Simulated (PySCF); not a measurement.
Gas-phase reaction: WCl6 + 3 F2 + 3 H2 = WF6 + 6 HCl

Method: PySCF energies plus ideal-gas RRHO corrections (1 bar). † marks an energy on the PBE0/def2-TZVP geometry and frequencies; other levels use their own. MP2 freezes the core. All species are closed-shell singlets. W: scalar-relativistic def2 core potential, no spin-orbit coupling. MP2 isn't extrapolated to the basis-set limit; its ΔH°(298 K) is -1833.7 kJ in def2-SVP and -1814.6 kJ in def2-TZVPP. The harmonic model lacks anharmonicity and excited electronic states, which grow with temperature; levels with a mode under 35 cm⁻¹ are left out. Soft modes under 120 cm⁻¹ make the harmonic entropy rough for WCl6.

```
level               ΔE electronic, kJ  ΔH°(298 K), kJ  ΔS°(298 K), J/K  ΔG°(1600 K), kJ
------------------  -----------------  --------------  ---------------  ---------------
HF/def2-TZVP†                   -2071           -2052               56            -2114
MP2/def2-SVP†                   -1852           -1834               56            -1896
MP2/def2-TZVPP†                 -1833           -1815               56            -1877
PBE/def2-TZVP†                  -1719           -1701               56            -1763
PBE0/def2-SVP†                  -1819           -1800               56            -1862
PBE0/def2-TZVP                  -1806           -1787               56            -1849
r2SCAN/def2-TZVP†               -1792           -1774               56            -1836
LDA/def2-TZVP†                  -1777           -1758               56            -1820
ωB97M-V/def2-TZVP†              -1841           -1822               56            -1884
```
ΔH° is lowest at HF/def2-TZVP† and highest at PBE/def2-TZVP†. No reference value is set beside these.
